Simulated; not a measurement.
## GeH2 (model cell, started as rutile): following an unstable mode

Which phase does GeH2 (model cell, started as rutile) fall into along its unstable mode, and how much energy does it gain?

Program: an electronic-structure code. Level of theory: DFT PBEsol, scalar-relativistic, plane waves, PAW. Results are calculated unless marked as measured.

The structure was built from a prototype and need not be the compound's stable phase.

### Step 1. The starting structure

It takes space group P4_2/mnm (No. 136, tetragonal). The conventional cell has a = 4.316 Å, b = 4.316 Å, c = 3.250 Å, α = 90.00°, β = 90.00°, γ = 90.00°. Ge has 2 H at 1.89 Å nearest. Nearest to H lie 1 Ge at 1.89 Å. Farther neighbours are not listed.

### Step 2. Phonons on a q mesh

The cell comes from relaxations at this level that are not shown. Stability and thermal properties need the whole zone. Linear response on a 2×2×2 q mesh gives force constants as far as a supercell of that size would.

Contents of input.yaml:

```yaml
crystal:
  lattice:
    - [4.3161536403, 0.0, 0.0]
    - [0.0, 4.3161536403, 0.0]
    - [0.0, 0.0, 3.2501309717]
  atoms:
    - { symbol: Ge, position: [0.0, 0.0, 0.0] }
    - { symbol: Ge, position: [0.5, 0.5, 0.5] }
    - { symbol: H, position: [0.3096270202, 0.3096270202, 0.0] }
    - { symbol: H, position: [0.6903729798, 0.6903729798, 0.0] }
    - { symbol: H, position: [0.8096270202, 0.1903729798, 0.5] }
    - { symbol: H, position: [0.1903729798, 0.8096270202, 0.5] }
kpoints:
  mp_grid: { grid: [8, 8, 10] }
hamiltonian:
  xc: pbesol
scf:
  occupations: { method: methfessel_paxton, width: 0.15 }
output:
  eigenvalues: true
phonons:
  method: dfpt
  qmesh: [2, 2, 2]
  temperatures: { t_max: 1000, t_step: 50 }
  qpath:
    path:
      - [[0.0, 0.0, 0.0], [0.0, 0.5, 0.0], [0.5, 0.5, 0.0], [0.0, 0.0, 0.0], [0.0, 0.0, 0.5], [0.0, 0.5, 0.5], [0.5, 0.5, 0.5], [0.0, 0.0, 0.5]]
      - [[0.0, 0.5, 0.0], [0.0, 0.5, 0.5]]
      - [[0.5, 0.5, 0.0], [0.5, 0.5, 0.5]]
    npoints: 10
```

On the command line:

```
> dft run input.yaml --threads 8 --pin off --max-ram 14336MiB --backend cpu --events-out ev --progress --plain --runs-dir out
```

Numbers of over 12 decimals in the logs are rounded to 6 here.

The program printed:

```text
Warning: phonons: the dynamical matrix that this run interpolates holds no multipole term above the dipole-dipole one, and a site of this crystal is no centre of inversion, so its interpolated transverse optical and acoustic branches and sound speeds can stay off near Gamma, and the density of states and the thermodynamics with them. What a run solves at a wave vector of phonons.qpoints, Gamma apart, where the deck admits one, is free of this, and under fd what a larger phonons.supercell samples
Engine: dft, aarch64-unknown-linux-gnu
Pseudopotentials: kind: paw
Pseudopotential: Ge, paw, valence charge 14, recommended cutoff 420 eV (normal), Ge.paw
Pseudopotential: H, paw, valence charge 1, recommended cutoff 420 eV (normal), H.paw
Functional definition: PBEsol
  exchange = pbesol_x
  correlation = pbesol_c
Crystal: 6 atoms, lattice volume = 60.547 Å³
Basis set: ecut = 420 eV, 1171 PW (Γ), exchange–correlation on 60×60×48 points (8 copies of the dense FFT grid, shifted against one another)
Bands: 22, of which v1, the nominal top of the filled ones, is band 16 counted from 1 (15 counted from 0)
Symmetry: 16 space group operations
k-points: 90 of 640
Non-local potential: Ge, projectors of the file, l = 0: 2, l = 1: 2, l = 2: 3, l = 3: 1
Non-local potential: H, projectors of the file, l = 0: 2, l = 1: 1
PAW form: soft (Blöchl's): semilocal exchange-correlation on the pseudo side does not see the compensation charge
PAW frozen core: Ge, regenerated for the run's functional, and the local potential with it (the file was generated under x = pbe(κ = 0.804, μ = 0.219515), c = pbe(β = 0.066725))
PAW one-centre angular grid: Ge, 590 points (default); XC on 64 Gauss nodes
PAW one-centre angular grid: H, 110 points (default); XC on 64 Gauss nodes
Initial density: superposition of atomic densities (neutral atoms: chi_scale 0, normalization atom), corrected by the library's trained network
Initial wavefunctions: pseudopotential atomic-orbital guess
Functional: x = pbesol(κ = 0.804, μ = 0.123457), c = pbesol(β = 0.046)
SCF iter   1: F=—  HF=-8566.751557 eV  |F-HF|=—  |Δ(HF+E_count)|=         —  Δρ=7.97e-3  dr2=2.96e-2  ethr=1.77e-3  ⟨swp⟩=5.1  Hψ=8043  notcnv=0
preconditioner: auto → Kerker (q_TF=auto, 2.453 Å⁻¹)  [metal: Δε(μ)=0.047 eV  Ē_g=21.867 eV  σ=0.150 eV  W_gap=0.26  n_scr=18 (ndim 8)  ℏωp=27.0 eV  f_vac=0.000  D(μ)=1.41/eV (n_scr^D=6)]
SCF iter   2: F=—  HF=-8566.743470 eV  |F-HF|=—  |Δ(HF+E_count)|=   8.09e-3  S|Δr|=    0.00e0  Δρ=4.20e-3  dr2=8.70e-3  ethr=9.24e-5  ⟨swp⟩=1.0  Hψ=2700  notcnv=0
SCF iter   3: F=—  HF=-8566.740679 eV  |F-HF|=—  |Δ(HF+E_count)|=   2.79e-3  S|Δr|=    0.00e0  Δρ=6.81e-4  dr2=1.49e-4  ethr=2.72e-5  ⟨swp⟩=3.0  Hψ=3361  notcnv=0
SCF iter   4: F=—  HF=-8566.740524 eV  |F-HF|=—  |Δ(HF+E_count)|=   1.55e-4  S|Δr|=    0.00e0  Δρ=3.88e-4  dr2=5.42e-5  ethr=4.67e-7  ⟨swp⟩=2.2  Hψ=3143  notcnv=0
SCF iter   5: F=—  HF=-8566.740564 eV  |F-HF|=—  |Δ(HF+E_count)|=   3.99e-5  S|Δr|=    0.00e0  Δρ=1.68e-4  dr2=1.13e-5  ethr=1.70e-7  ⟨swp⟩=2.0  Hψ=3320  notcnv=0
SCF iter   6: F=—  HF=-8566.740555 eV  |F-HF|=—  |Δ(HF+E_count)|=   9.28e-6  S|Δr|=    0.00e0  Δρ=5.09e-5  dr2=1.46e-6  ethr=3.53e-8  ⟨swp⟩=2.0  Hψ=3251  notcnv=0
SCF iter   7: F=—  HF=-8566.740554 eV  |F-HF|=—  |Δ(HF+E_count)|=   6.74e-7  S|Δr|=    0.00e0  Δρ=5.37e-6  dr2=3.10e-8  ethr=4.58e-9  ⟨swp⟩=2.0  Hψ=3320  notcnv=0
SCF iter   8: F=—  HF=-8566.740554 eV  |F-HF|=—  |Δ(HF+E_count)|=   3.86e-9  S|Δr|=    0.00e0  Δρ=2.04e-6  dr2=1.56e-9  ethr=9.69e-11  ⟨swp⟩=2.0  Hψ=3321  notcnv=0
SCF iter   9: F=—  HF=-8566.740554 eV  |F-HF|=—  |Δ(HF+E_count)|=  6.20e-10  S|Δr|=    0.00e0  Δρ=2.65e-7  dr2=3.22e-11  ethr=4.88e-12  ⟨swp⟩=2.0  Hψ=2918  notcnv=0
SCF iter  10: F=-8566.740554 eV  HF=-8566.740554 eV  |F-HF|=1.82e-12  |Δ(HF+E_count)|=  1.27e-11  S|Δr|=    0.00e0  Δρ=2.48e-8  dr2=3.82e-13  ethr=1.00e-12  ⟨swp⟩=7.4  Hψ=8478  notcnv=0
SCF 1 converged in 10 iterations: F = -8566.740554 eV  dr2 = 3.82e-13
  greatest PAW one-centre occupation: 0.998 electrons in one spin orbital (limit 2), on the Ge atom at site 0 (counted from 0), in its partial waves of l = 2
Initial density: read from a saved state, or passed on in memory by an earlier SCF of this step, an earlier step, the calling program or the single point that the run made first
iter 1 solved again at ethr=1.21e-7 eV; its pass at ethr=3.10e-3 eV (dr2=3.86e-5 eV) is discarded
SCF iter   1: F=—  HF=-8566.740554 eV  |F-HF|=—  |Δ(HF+E_count)|=         —  Δρ=3.32e-7  dr2=5.64e-11  ethr=1.21e-7  ⟨swp⟩=2.9  Hψ=12697  notcnv=0
eigensolver tolerance schedule: the retry pair's looser diagonalisation over-reported the residual by 683943.40 of it (diagonalisation noise at an unbounded share of the residual, at the tolerance the schedule requests for it); recorded, not acted on — ethr = c·dr2/N_el stays at c = 1.0e-1
preconditioner: auto → Kerker (q_TF=auto, 2.453 Å⁻¹)  [metal: Δε(μ)=0.062 eV  Ē_g=21.840 eV  σ=0.150 eV  W_gap=0.34  n_scr=18 (ndim 8)  ℏωp=27.0 eV  f_vac=0.000  D(μ)=1.35/eV (n_scr^D=6)]
SCF iter   2: F=—  HF=-8566.740554 eV  |F-HF|=—  |Δ(HF+E_count)|=   1.20e-7  S|Δr|=    0.00e0  Δρ=2.88e-7  dr2=3.19e-11  ethr=1.00e-12  ⟨swp⟩=3.1  Hψ=4679  notcnv=0
SCF iter   3: F=—  HF=-8566.740554 eV  |F-HF|=—  |Δ(HF+E_count)|=  4.91e-11  S|Δr|=    0.00e0  Δρ=1.48e-7  dr2=9.69e-12  ethr=1.00e-12  ⟨swp⟩=1.9  Hψ=4951  notcnv=0
SCF iter   4: F=-8566.740554 eV  HF=-8566.740554 eV  |F-HF|=5.46e-12  |Δ(HF+E_count)|=  1.09e-11  S|Δr|=    0.00e0  Δρ=7.08e-8  dr2=2.67e-12  ethr=1.00e-12  ⟨swp⟩=2.0  Hψ=3777  notcnv=0
SCF 2 converged in 4 iterations: F = -8566.740554 eV  dr2 = 2.67e-12
  greatest PAW one-centre occupation: 0.998 electrons in one spin orbital (limit 2), on the Ge atom at site 1 (counted from 0), in its partial waves of l = 2
phonons: the bands overlap, so this run is a metal and interpolates without the dipole-dipole term. If the crystal is really an insulator or semiconductor, its LO-TO splitting is missing
NSCF: frozen V_eff on 90 k-points
NSCF: frozen V_eff on 204 k-points
DFPT response loops at q = (0, 0, 0) (fractional): preconditioner auto → Kerker (q_TF=auto, 2.453 Å⁻¹) (partly filled bands, converged f_vac=0.000); β = 1.00, the filter's whole step (`scf.mixing.beta` (0.50) is not read by the response loops under this deck's `scf.mixing.preconditioner`; to damp them name `kerker` or `kerker_dos`, under which they read `scf.mixing.beta`, and type it under 1.00, their step now; both keys bind the ground state too); Broyden in place of MSR1
NSCF: frozen V_eff on 408 k-points
DFPT response loops at q = (0, 0, -0.5) (fractional): mixed as the last ones told, above
NSCF: frozen V_eff on 408 k-points
DFPT response loops at q = (0, -0.5, 0) (fractional): mixed as the last ones told, above
NSCF: frozen V_eff on 408 k-points
DFPT response loops at q = (0, -0.5, -0.5) (fractional): mixed as the last ones told, above
NSCF: frozen V_eff on 408 k-points
DFPT response loops at q = (-0.5, -0.5, 0) (fractional): mixed as the last ones told, above
NSCF: frozen V_eff on 408 k-points
DFPT response loops at q = (-0.5, -0.5, -0.5) (fractional): mixed as the last ones told, above
SCF converged after 10 iterations
Stability not checked: this state was not tested for a lower state beside it, because cold or Methfessel-Paxton smearing, or corrected tetrahedra, fill the levels in a way that the test cannot read (fill_not_monotonic; see scf.lower_state_search)
Free energy (F): -8566.740554 eV
Harris-Foulkes:  -8566.740554 eV  (|F-HF|=1.82e-12)
Internal energy: -8566.739779 eV  (E = F + TS)
E sigma→0 (E₀):  -8566.740360 eV
Entropy (-TS):   -0.000775 eV (-0.129 meV/atom)
Fermi energy:    7.140968 eV
--- Per-component energies (eV) ---
  E_band       = -346.082914
  E_kinetic    = 271.396179
  E_local      = -4920.341938  (includes V_loc(G=0)·N_el)
  E_nonlocal   = 838.221638
  E_hartree    = 2125.827608
  E_xc         = -184.217509
  E_vxc        = -173.844619  (∫ρ·V_xc dr)
  E_paw        = -3951.527377  (= ΣΔE_a)
  E_vpaw       = -613.166150  (= ΣTr[D̂ρ^β])
  E_aug_tail   = -0.003212  (compensation charges beyond the density's cutoff)
  E_ewald      = -2747.931040
  E_core_change = 1.835872  (= ΣΔE_core)
  E_smearing   = -0.000775  (= −TS)
  E_closure    = 0.000000  (closes the sum)
  Σ components = -8566.740554   (vs F -8566.740554, Δ=0.00e0)
--- Band table (eV; the first three rows and the last of 90) ---
  k-point 0: bands = [... 12 lower, 1.0863, 1.0863, 5.4195, 8.5799, 9.0323, 9.8880, 9.8880, 12.3198, ... 2 higher]
  k-point 1: bands = [... 12 lower, 1.2048, 1.2048, 4.4086, 9.1704, 9.2129, 9.9352, 9.9352, 10.6166, ... 2 higher]
  k-point 2: bands = [... 12 lower, 1.5470, 1.5470, 2.6241, 8.4250, 9.5849, 9.8609, 9.8609, 10.1129, ... 2 higher]
  k-point 89: bands = [... 12 lower, 1.2300, 1.2300, 1.7669, 1.7669, 5.5296, 5.5296, 13.9744, 13.9744, ... 2 higher]
--- Phonons (Γ-DFPT): 4 representative perturbations + reference (Σ response iterations 15) ---
  ASR residual: 1.188e-5 → 0.000e0 eV/Å²; symmetrization residual: 2.792e-7 eV/Å²
  ASR residual per site (eV/Å²): 1.19e-5 1.19e-5 3.40e-6 3.40e-6 3.40e-6 3.40e-6
  Γ frequencies (cm⁻¹): -553.27 -395.54 0.00 0.00 0.00 95.89 175.40 175.40 296.63 355.77 355.77 558.85 558.85 607.97 607.97 722.24 881.82 1121.42
--- Phonons (arbitrary-q DFPT): 6 irreducible q on the 2×2×2 mesh ---
  q = [0.0000, 0.0000, 0.0000] (star 1, of the zone-centre solve; hermiticity 1.15e-7, symmetrization 3.24e-12): -553.27 -395.54 -0.00 -0.00 0.00 95.89 175.40 175.40 296.63 355.77 355.77 558.85 558.85 607.97 607.97 722.24 881.82 1121.42
  q = [0.0000, 0.0000, -0.5000] (star 1, 4 solved perturbations in 660 linear systems a pass and spin channel, the states on 204 of 640 k-point pairs; hermiticity 5.77e-8, symmetrization 1.09e-12): -828.53 -828.53 80.52 80.52 108.16 108.16 173.81 173.81 308.02 308.02 365.11 365.11 527.94 527.94 673.22 673.22 979.75 979.75
  q = [0.0000, -0.5000, 0.0000] (star 2, 6 solved perturbations on 204 of 640 k-point pairs; hermiticity 1.29e-7, symmetrization 5.29e-13): -329.54 -329.54 41.99 41.99 99.83 99.83 106.50 106.50 394.93 394.93 531.85 531.85 616.22 616.22 672.61 672.61 944.91 944.91
  q = [0.0000, -0.5000, -0.5000] (star 2, 6 solved perturbations on 204 of 640 k-point pairs; hermiticity 3.90e-8, symmetrization 7.09e-14): -675.59 -675.59 10.90 10.90 93.24 93.24 179.52 179.52 374.44 374.44 483.49 483.49 555.00 555.00 729.10 729.10 1009.57 1009.57
  q = [-0.5000, -0.5000, 0.0000] (star 1, 4 solved perturbations in 660 linear systems a pass and spin channel, the states on 204 of 640 k-point pairs; hermiticity 4.12e-8, symmetrization 1.21e-12): -450.78 -450.78 -136.08 -136.08 53.97 53.97 62.18 62.18 190.35 190.35 490.07 490.07 553.72 553.72 574.70 574.70 980.04 980.04
  q = [-0.5000, -0.5000, -0.5000] (star 1, 4 solved perturbations in 660 linear systems a pass and spin channel, the states on 204 of 640 k-point pairs; hermiticity 3.36e-8, symmetrization 8.91e-13): -785.88 -785.88 68.41 68.41 114.43 114.43 175.21 175.21 351.14 351.14 493.57 493.57 574.14 574.14 607.81 607.81 965.70 965.70
  sum rule: each row above includes the acoustic sum rule's correction from the zone centre's row sums; it moved no ω² by more than (0.98 cm⁻¹)²
  mesh force constants: q→R imaginary residual 2.86e-17; ASR residual 1.188e-5 → 0.000e0 eV/Å²; symmetrization residual 2.220e-15 eV/Å²
  interpolated dispersion: 93 rows × 18 modes
  density of states and harmonic sums: on the 14×14×20 q-mesh, interpolated from the force constants of a 2×2×2 supercell (no non-analytic term)
  largest difference from the sums on the solved wave vectors: F 5.10e-2 eV, S 5.99e-5 and C_V 3.73e-5 eV/K
  zero-point energy: 0.396150 eV/cell   skipped modes (ω ≤ 0): 998, of them read as no rigid motion or as one in doubt: 995 (2.485e0 modes/cell left out, lowest -828.53 cm⁻¹)   left out of the sums: 1.38e-1 of the cell's modes: C_V's classical limit lies that fraction below 3 k_B per atom; for a crystal, a wire or a layer, F and S can be off by more, and a phonons.interpolated_qmesh denser along its periods is the remedy for the sampling
```

Wall time 88 s (8 threads of Arm Neoverse V2, shared host); peak memory 1 GiB.

The column dr2 measures how far the density is from self-consistency, as an energy; F and HF (Harris–Foulkes) agree once it is small.

This step gave:

```yaml
volume_per_atom: 10.09 Å³
gap_on_the_k_mesh: 0 eV
sum_rule_residual_before_enforcement: 1.19e-5 eV/Å²
lowest_frequency_on_the_path: -828.5 cm⁻¹
point_group: 4/mmm
highest_frequency_on_the_path_or_at_a_solved_wavevector: 1121 cm⁻¹
highest_optical_mode_at_the_zone_centre_no_lo_to_term: 1121 cm⁻¹
lowest_optical_zone_centre_mode: -553.3 cm⁻¹
lowest_mode_on_the_q_mesh_acoustic_modes_at_gamma_apart: -828.5 cm⁻¹
```

Frequencies (cm⁻¹) solved at each irreducible wavevector; negative means imaginary. Frequencies by wavevector, by row:

```
q in reciprocal lattice units  star  mode 1  mode 2  mode 3  mode 4  mode 16  mode 17  mode 18
                        0 0 0     1  -553.3  -395.5       0       0    722.2    881.8     1121
                     0 0 -0.5     1  -828.5  -828.5    80.5    80.5    673.2    979.8    979.8
                     0 -0.5 0     2  -329.5  -329.5      42      42    672.6    944.9    944.9
                  0 -0.5 -0.5     2  -675.6  -675.6    10.9    10.9    729.1     1010     1010
                  -0.5 -0.5 0     1  -450.8  -450.8  -136.1  -136.1    574.7      980      980
               -0.5 -0.5 -0.5     1  -785.9  -785.9    68.4    68.4    607.8    965.7    965.7
```

Interpolated from a 2×2×2 q mesh, rough between the solved points. Phonon branches along the path, in cm⁻¹:

```
    point  branch 1  branch 2  branch 3  branch 4  branch 15  branch 16  branch 17  branch 18
        Γ      -553      -396         0         0        608        722        882       1121
  halfway      -472      -347       -16        29        615        703        831       1088
        X      -330      -330        42        42        673        673        945        945
  halfway      -395      -395        53        53        614        614        967        967
        M      -451      -451      -136      -136        575        575        980        980
  halfway      -454      -347        11        24        637        665        820       1070
        Γ      -553      -396         0         0        608        722        882       1121
  halfway      -400      -400      -318      -128        575        667        904       1073
        Z      -828      -828        80        80        673        673        980        980
  halfway      -756      -756        84        84        699        699        996        996
        R      -676      -676        11        11        729        729       1010       1010
  halfway      -733      -733        78        78        670        670        989        989
        A      -786      -786        68        68        608        608        966        966
  halfway      -764      -721        40        80        678        688        988        998
        Z      -828      -828        80        80        673        673        980        980
jump to X      -330      -330        42        42        673        673        945        945
  halfway      -226      -226       -29       -29        686        686        974        974
        R      -676      -676        11        11        729        729       1010       1010
jump to M      -451      -451      -136      -136        575        575        980        980
  halfway      -400      -400      -187      -187        566        566        967        967
        A      -786      -786        68        68        608        608        966        966
```

Symmetry leaves 6 wavevectors to solve. The lowest mode among them, the acoustic zeros apart, lies at q = (0, 0, -0.5) and is imaginary, 828.5i cm⁻¹, so the energy falls along it.

### Step 3. The mode frozen in, largest atomic shift 0 Å

The mode followed lies at q = (-0.5, -0.5, -0.5) with frequency 785.9i cm⁻¹ and is 2-fold degenerate, one of the unstable modes though not the softest. At small amplitude the distorted cell has space group no. 24 by a symmetry search on the positions. The undistorted cell that holds it gives the zero of energy on the same k mesh.

System of this step: GeH2 (model cell, started as rutile). The structure is tetragonal, space group P4_2/mnm (No. 136). Conventional cell: a = 4.316 Å, b = 4.316 Å, c = 3.250 Å, α = 90.00°, β = 90.00°, γ = 90.00°. Nearest to Ge lie 2 H at 1.89 Å. Nearest to H lie 1 Ge at 1.89 Å. Farther neighbours are not listed.

Contents of input.yaml:

```yaml
crystal:
  lattice:
    - [4.3161536403, 0.0, 3.2501309717]
    - [4.3161536403, 0.0, -3.2501309717]
    - [0.0, 4.3161536403, 3.2501309717]
  atoms:
    - { symbol: Ge, position: [0.0, 0.0, 0.0] }
    - { symbol: Ge, position: [0.5, 0.5, 0.0] }
    - { symbol: Ge, position: [0.25, 0.25, 0.5] }
    - { symbol: Ge, position: [0.75, 0.75, 0.5] }
    - { symbol: H, position: [0.0, 0.3096270202, 0.3096270202] }
    - { symbol: H, position: [0.5, 0.8096270202, 0.3096270202] }
    - { symbol: H, position: [0.0, 0.6903729798, 0.6903729798] }
    - { symbol: H, position: [0.5, 0.1903729798, 0.6903729798] }
    - { symbol: H, position: [0.5596270202, 0.25, 0.1903729798] }
    - { symbol: H, position: [0.0596270202, 0.75, 0.1903729798] }
    - { symbol: H, position: [0.9403729798, 0.25, 0.8096270202] }
    - { symbol: H, position: [0.4403729798, 0.75, 0.8096270202] }
kpoints:
  mp_grid: { grid: [8, 8, 8] }
hamiltonian:
  xc: pbesol
scf:
  occupations: { method: methfessel_paxton, width: 0.15 }
output:
  forces: true
  stress: true
  eigenvalues: true
```

The program printed:

```text
[...]
Crystal: 12 atoms, lattice volume = 121.095 Å³
Basis set: ecut = 420 eV, 2323 PW (Γ), exchange–correlation on 80×80×80 points (8 copies of the dense FFT grid, shifted against one another)
Bands: 44, of which v1, the nominal top of the filled ones, is band 32 counted from 1 (31 counted from 0)
Symmetry: 32 space group operations
[...]
k-points: 59 of 512
[...]
k-point 0: bands = [... 28 lower, 1.7693, 1.7693, 5.4231, 5.5293, 5.5293, 8.5848, 9.0314, 9.8899, ... 8 higher]
  k-point 1: bands = [... 28 lower, 2.5985, 2.5985, 5.2055, 5.7573, 5.7573, 8.6880, 9.1602, 9.3492, ... 8 higher]
  k-point 2: bands = [... 28 lower, 3.8301, 3.8301, 4.6870, 6.3698, 6.3698, 7.8389, 8.9924, 9.8035, ... 8 higher]
  k-point 58: bands = [... 28 lower, 3.0895, 3.0895, 7.5194, 7.5194, 9.3845, 9.3845, 10.4798, 10.4798, ... 8 higher]
[key lines of the parts left out:]
SCF converged after 8 iterations
Free energy (F): -17133.496324 eV
Fermi energy:    7.162601 eV
P = ⅓ Tr σ = 0.1117 GPa (1.117 kbar)
```

Elapsed: 2.2 s, on 8 threads; peak memory 0.68 GiB; 16 s of CPU time.

This step gave:

```yaml
pressure: 0.1117 GPa
energy_from_the_undistorted_cell: 0 meV/atom
```

The run ends at a pressure of 0.11 GPa, with forces up to 0.015 eV/Å.

(Part 1 of 2 ends here.)

[Logs are printed without paths, hosts, clocks, repeated set-up lines and the standing remarks that a program may print on its own settings, such as how far it seeks lower states.]

[Hosts, paths, dates, database ids (printed as entryN), source tags and the programs' standing remarks are cut or masked in the printed files.]
